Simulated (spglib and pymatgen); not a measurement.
Space group P6₃/mmc (No. 194); a = b = 4.446 Å, c = 8.679 Å, α = β = 90.00°, γ = 120.00°

```
atom  site  symmetry       x       y       z
----  ----  --------  ------  ------  ------
La      2a      -3m.  0.0000  0.0000  0.0000
Ni      2d      -6m2  0.6667  0.3333  0.2500
Sn      2c      -6m2  0.3333  0.6667  0.2500
H       4f       3m.  0.6667  0.3333  0.0654
```

In the conventional cell, repeated periodically, the La atom at (0.0000, 0.0000, 0.0000) of the first cell is removed; no atom relaxes.

Task: Give the symmetry of the changed crystal and its independent sites.

Result: Trigonal, point group -3m (order 12, from 24), Pearson symbol hP9. Sites in one of the equivalent settings:

Space group P-3m1 (No. 164); a = b = 4.446 Å, c = 8.679 Å, α = β = 90.00°, γ = 120.00°

```tsv
atom	site	symmetry	x	y	z
La	1b	-3m.	0.0000	0.0000	0.5000
Ni	2d	3m.	0.6667	0.3333	0.2500
Sn	2d	3m.	0.3333	0.6667	0.2500
H	2d	3m.	0.6667	0.3333	0.4346
H	2d	3m.	0.6667	0.3333	0.0654
```

Structure: Materials Project mp-24805, relaxed with DFT. (spglib and pymatgen; tolerance 0.01 Å.)
